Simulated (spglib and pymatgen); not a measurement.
# DyZnPO: one structure

Space group R-3m, hexagonal axes (No. 166); a = b = 3.900 Å, c = 30.383 Å, α = β = 90.00°, γ = 120.00°

```json
[
 {"atom": "Dy", "site": "6c", "symmetry": "3m", "x": "0.0000", "y": "0.0000", "z": "0.3797"},
 {"atom": "Zn", "site": "6c", "symmetry": "3m", "x": "0.0000", "y": "0.0000", "z": "0.1963"},
 {"atom": "P", "site": "6c", "symmetry": "3m", "x": "0.0000", "y": "0.0000", "z": "0.1117"},
 {"atom": "O", "site": "6c", "symmetry": "3m", "x": "0.0000", "y": "0.0000", "z": "0.3054"}
]
```

Task: Which lines does a powder of this crystal give with Mo Kα radiation (λ = 0.71073 Å)?

Result: Simulated powder pattern, Mo Kα, λ = 0.71073 Å (kinematic, ideal powder, no thermal factors, no anomalous dispersion; the 30 strongest lines at most, above 1 %, up to 2θ = 45°):

| 2θ (°) | I/Imax (%) | hkl |
|---|---|---|
| 4.02 | 25 | (0003) |
| 12.09 | 14 | (0009) |
| 12.15 | 23 | (1 0 -1 1) |
| 12.38 | 12 | (0 1 -1 2) |
| 13.22 | 100 | (1 0 -1 4) |
| 13.83 | 73 | (0 1 -1 5) |
| 15.32 | 35 | (1 0 -1 7) |
| 16.14 | 34 | (0 0 0 12) |
| 16.19 | 21 | (0 1 -1 8) |
| 18.10 | 36 | (1 0 -1 10) |
| 19.13 | 15 | (0 1 -1 11) |
| 21.00 | 79 | (1 1 -2 0) |
| 22.45 | 7.7 | (0 1 -1 14) |
| 24.30 | 15 | (1 1 -2 9) |
| 24.79 | 27 | (1 0 -1 16) |
| 24.90 | 19 | (0 2 -2 4) |
| 25.23 | 16 | (2 0 -2 5) |
| 26.00 | 15 | (0 1 -1 17) |
| 26.10 | 8.4 | (0 2 -2 7) |
| 26.60 | 49 | (1 1 -2 12) |
| 27.86 | 9.9 | (0 2 -2 10) |
| 32.71 | 11 | (0 2 -2 16) |
| 32.79 | 16 | (2 1 -3 4) |
| 33.05 | 13 | (1 2 -3 5) |
| 35.15 | 9.1 | (2 1 -3 10) |
| 35.62 | 14 | (1 1 -2 21) |
| 36.80 | 14 | (3 0 -3 0) |
| 39.20 | 12 | (2 1 -3 16) |
| 40.42 | 13 | (3 0 -3 12)+(0 3 -3 12) |
| 42.75 | 8.0 | (2 2 -4 0) |

The structure is the DFT-relaxed one (GGA, GGA+U or r2SCAN) of Materials Project entry mp-549728. (spglib and pymatgen; tolerance 0.01 Å.)
